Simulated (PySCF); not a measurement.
Gas-phase reaction: 2 GaCl₂NH₂ ⇌ 2 GaCl₂ + 2 H₂ + N₂

Energies from PySCF, thermal terms from the rigid-rotor harmonic-oscillator model, ideal gas at 1 bar. † marks an energy on the PBE0/def2-TZVP geometry and frequencies; other levels use their own. CCSD(T) freezes the core. 6-31G* has spherical d functions here. Open shells (unrestricted): GaCl₂ (multiplicity 2); the rest are closed-shell singlets. Ga: all electrons, no relativistic terms. GaCl₂NH₂, GaCl₂: computed as isolated molecules; such fragments, hydroxides, amides, oligomers or adducts are transient or little studied in the gas. CCSD(T) isn't extrapolated to the basis-set limit; its ΔH°(298 K) is 345.4 kJ in def2-SVP and 378.1 kJ in def2-TZVPP. The harmonic model lacks anharmonicity and excited electronic states, which grow with temperature; levels with a mode under 35 cm⁻¹ are left out. Soft modes under 120 cm⁻¹ make the harmonic entropy rough for GaCl₂NH₂, GaCl₂. Warning, point group unlike the PBE0 one: GaCl₂NH₂ (PBE/def2-SVP).

```
level                ΔE electronic, kJ  ΔH°(298 K), kJ  ΔS°(298 K), J/K  ΔG°(1400 K), kJ
-------------------  -----------------  --------------  ---------------  ---------------
CCSD(T)/def2-TZVPP†                432             378              360             -123
HF/6-31G*                          295             237              384             -299
HF/def2-TZVP†                      318             264              360             -237
PBE/def2-SVP                       406             354              369             -157
PBE/def2-TZVP†                     395             341              360             -160
PBE0/def2-SVP†                     450             396              360             -105
PBE0/def2-TZVP                     434             379              360             -121
r2SCAN/def2-TZVP†                  423             369              360             -132
ωB97M-V/def2-TZVP†                 425             370              360             -130
```
ΔH° is lowest at HF/6-31G* and highest at PBE0/def2-SVP†. No reference value is set beside these.
